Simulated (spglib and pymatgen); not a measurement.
Space group I4/mmm (No. 139); a = b = 3.969 Å, c = 10.904 Å, α = β = γ = 90.00°

```tsv
atom	site	symmetry	x	y	z
Sm	2a	4/mmm	0.0000	0.0000	0.0000
Fe	4d	-4m2	0.0000	0.5000	0.2500
Ge	4e	4mm	0.0000	0.0000	0.3837
```

Task: What layers does a cut along (100) meet, and what is the surface unit cell?

Result: Surface mesh 3.969 Å × 10.904 Å, angle 90.0°, area 43.28 Å². The stacking repeats (up to a lateral shift) every 1.985 Å. Layers (atoms within 0.1 Å grouped), per mesh:

```tsv
layer	height (Å)	atoms	gap to next (Å)
1	0.00	Fe2 Ge2 Sm	1.98
```

Coordinates from mp-22349 of the Materials Project (computed, not measured). Worked out with spglib and pymatgen to 0.01 Å.
